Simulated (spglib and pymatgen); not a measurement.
This cell was written in a non-standard basis with a shifted origin.

```cif
data_Ge4In2Tb4
_chemical_formula_sum 'Ge4 In2 Tb4'
_space_group_name_H-M_alt 'P 1'
_space_group_IT_number 1
_cell_length_a 10.48143
_cell_length_b 8.50681
_cell_length_c 4.17560
_cell_angle_alpha 60.603
_cell_angle_beta 90.000
_cell_angle_gamma 128.029
loop_
_space_group_symop_operation_xyz
  'x, y, z'
loop_
_atom_site_label
_atom_site_type_symbol
_atom_site_fract_x
_atom_site_fract_y
_atom_site_fract_z
_atom_site_occupancy
Ge1 Ge 0.81535 0.58092 0.70661 1
Ge2 Ge 0.05395 0.05812 0.22941 1
Ge3 Ge 0.31535 0.81952 0.46801 1
Ge4 Ge 0.55395 0.81952 0.46801 1
In1 In 0.43465 0.31952 0.96801 1
In2 In 0.93465 0.31952 0.96801 1
Tb1 Tb 0.25501 0.46024 0.32729 1
Tb2 Tb 0.61429 0.17880 0.60873 1
Tb3 Tb 0.11429 0.81952 0.96801 1
Tb4 Tb 0.75501 0.81952 0.96801 1
```

Task: Find the space group, the conventional cell and the occupied Wyckoff positions.

Result: Tetragonal, point group 4/mmm, Pearson symbol tP10; the primitive cell holds 10 atoms. Sites, in one of the equivalent choices of origin:

Space group P4/mbm (No. 127); a = 7.4115 Å, b = 7.4115 Å, c = 4.1756 Å, α = 90.00°, β = 90.00°, γ = 90.00°

```
atom  site  symmetry       x       y       z
----  ----  --------  ------  ------  ------
Tb      4h      m.2m  0.3204  0.1796  0.5000
In      2a     4/m..  0.0000  0.0000  0.0000
Ge      4g      m.2m  0.1193  0.3807  0.0000
```

Coordinates from mp-569996 of the Materials Project (computed, not measured). Analysis: spglib and pymatgen, 0.01 Å.
